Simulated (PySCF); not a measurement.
Gas-phase reaction: 2 GeHF3 ⇌ GeF2 + GeH2 + 4 F

Method: PySCF energies plus ideal-gas RRHO corrections (1 bar). † marks an energy on the PBE0/def2-TZVP geometry and frequencies; other levels use their own. CCSD(T) freezes the core. 6-31G* has spherical d functions here. Open shells (unrestricted): F (multiplicity 2, electronic degeneracy 6); the rest are closed-shell singlets. Spin-orbit splitting is ignored; it lowers the true energy and changes the entropy of F. Ge: all electrons, no relativistic terms. GeHF3, GeH2: computed as isolated molecules; such fragments, hydroxides, amides, oligomers or adducts are transient or little studied in the gas. CCSD(T) isn't extrapolated to the basis-set limit; its ΔH°(298 K) is 1716.5 kJ in def2-SVP and 1814.1 kJ in def2-TZVPP. The harmonic model lacks anharmonicity and excited electronic states, which grow with temperature; levels with a mode under 35 cm⁻¹ are left out.

```csv
level,"ΔE electronic, kJ","ΔH°(298 K), kJ","ΔS°(298 K), J/K","ΔG°(1400 K), kJ"
CCSD(T)/def2-TZVPP†,1839,1814,544,1048
HF/6-31G*,1296,1268,549,492
M06-2X/def2-TZVP†,1910,1885,544,1119
PBE/def2-TZVP†,1869,1844,544,1078
r2SCAN/def2-TZVP†,1869,1844,544,1078
LDA/def2-TZVP†,2190,2165,544,1400
ωB97X-V/def2-TZVP†,1856,1831,544,1065
```
ΔH° is lowest at HF/6-31G* and highest at LDA/def2-TZVP†. No reference value is set beside these.
